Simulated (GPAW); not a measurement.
GPAW run on MnO (Fm-3m, 4 atoms in the cell): self-consistent single point.

Method: PBEsol, GPAW PAW datasets PBEsol (made by gpaw-setup) (plane waves; GPAW 25.7.0).

```
CELL_PARAMETERS angstrom
      4.48040     2.24020     2.24020
      2.24020     4.48040     2.24020
      2.24020     2.24020     4.48040
ATOMIC_POSITIONS crystal
  Mn 0.00000 0.00000 0.00000
  Mn 0.50000 0.50000 0.50000
  O  0.25000 0.25000 0.25000
  O  0.75000 0.75000 0.75000
```
Moments meant for the start (each program seeds them in its own way; μB, in the order of the atoms Mn Mn O O): 5.0 -5.0 0.0 0.0.

Reference input (self-consistent single point, DFT PBE, plane waves, GPAW PAW datasets PBE (gpaw-data 1.0.1)): spinpol = true; mode = pw; ecut = 900 eV; xc = PBE; kpts = 5 5 5; mesh shift (steps) = 0 0 0; occupations.name = fermi-dirac; occupations.width = 0.05 eV; nbands = -4; convergence.density = 1e-05 e/electron; convergence.bands = -2; symmetry.symmorphic = false. This run's input differs from it in these lines:

```diff
@@ -18,3 +18,3 @@
             mode=PW(900),
-            xc='PBE',
+            xc='PBEsol',
             kpts=(5, 5, 5),
```

Its files differ too (potentials: GPAW PAW datasets PBEsol (made by gpaw-setup)).

Log, with long lists cut:

```
Input parameters:
  convergence: {bands: -2,
                density: 1e-05}
  kpts: [5 5 5]
  maxiter: 150
  mode: {ecut: 900.0000000000001,
         name: pw}
  nbands: -4
  occupations: {fixmagmom: False,
                name: fermi-dirac,
                width: 0.05}
  spinpol: True
  symmetry: {symmorphic: False,
             tolerance: 0.0005}
  xc: PBEsol

species:
  Mn:
   [... lines left out ...]
   0:     0.00000000    0.00000000    0.00000000          1/125
   1:     0.20000000    0.00000000   -0.20000000          6/125
   2:     0.20000000    0.00000000    0.00000000          6/125
   [... 7 lines left out ...]
          ...
  18:     0.40000000    0.40000000    0.40000000          2/125

Wave functions: Plane wave expansion
  Cutoff energy: 900.000 eV
  Number of coefficients (min, max): 2744, 2791
  Pulay-stress correction: 0.000000 eV/Ang^3 (de/decut=0.000000)

Occupation numbers: Fermi-Dirac:
  width: 0.0500  # eV

Eigensolver

Densities:
  Coarse grid: 40*40*40 grid
  Fine grid: 80*80*80 grid
  Total Charge: 0.000000

Density mixing:
  Method: difference
  Backend: pulay
  Linear mixing parameter: 0.05
  old densities: 5
  Damping of long wavelength oscillations: 50

Hamiltonian:
  XC and Coulomb potentials evaluated on a 80*80*80 grid
  External potential:
    NoExternalPotential

XC parameters: PBEsol with 2 nearest neighbor stencil

Number of atoms: 4
Number of atomic orbitals: 34
Number of bands in calculation: 25
Number of valence electrons: 42
Bands to converge: 23

Density initialized from atomic densities
  25 bands from LCAO basis set

Atomic positions and initial magnetic moments

Positions:
   0 Mn     0.000000    0.000000    0.000000    ( 0.0000,  0.0000,  5.0000)
   1 Mn     4.480404    4.480404    4.480404    ( 0.0000,  0.0000, -5.0000)
   2 O      2.240202    2.240202    2.240202    ( 0.0000,  0.0000,  0.0000)
   3 O      6.720606    6.720606    6.720606    ( 0.0000,  0.0000,  0.0000)

Unit cell:
           periodic     x           y           z      points  spacing
  1. axis:    yes    4.480404    2.240202    2.240202    40     0.0675
  2. axis:    yes    2.240202    4.480404    2.240202    40     0.0675
  3. axis:    yes    2.240202    2.240202    4.480404    40     0.0675

  Lengths:   5.487352   5.487352   5.487352
  Angles:   33.557310  33.557310  33.557310

Effective grid spacing dv^(1/3) = 0.0889

site-packages/gpaw/matrix.py:250: LinAlgWarning: An ill-conditioned matrix detected: slice 0 has rcond = 0.0.
Traceback (most recent call last):
   [... frames left out ...]
AssertionError: nan
```

The program stopped with an error.  The full log also holds: “site-packages/gpaw/matrix.py:250: LinAlgWarning: An ill-conditioned matrix detected: slice 0 has rcond = 0.0.”.

The starting cell has typed, rounded lattice constants, without a prior relaxation at this level. Its lattice was rescaled by a random factor within 2.5 % of one.

Cost on one core of a shared machine: roughly 30 s.
